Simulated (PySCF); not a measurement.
Gas-phase reaction: In(CH₃)₃ + C₂H₄ ⇌ InCH₃ + C₄H₁₀ (n-butane)

Energies from PySCF, thermal terms from the rigid-rotor harmonic-oscillator model, ideal gas at 1 bar. † marks an energy on the PBE0/def2-TZVP geometry and frequencies; other levels use their own. All species are closed-shell singlets. In: scalar-relativistic def2 core potential, no spin-orbit coupling. InCH₃: computed as isolated molecules; such fragments, hydroxides, amides, oligomers or adducts are transient or little studied in the gas.

ωB97M-V/def2-TZVP† gives ΔH°(298 K) = -96 kJ.

### Question
What do M06-2X/def2-TZVP†, PBE0/def2-TZVP, PBE/def2-SVP give?

### Answer
M06-2X/def2-TZVP†: -101 kJ; PBE0/def2-TZVP: -113 kJ; PBE/def2-SVP: -136 kJ. For scale, ΔH°(298 K) is -96 kJ at this level, -100 kJ at ωB97X-V/def2-TZVP†, and runs from -141 to -95 kJ over the 15 levels computed.
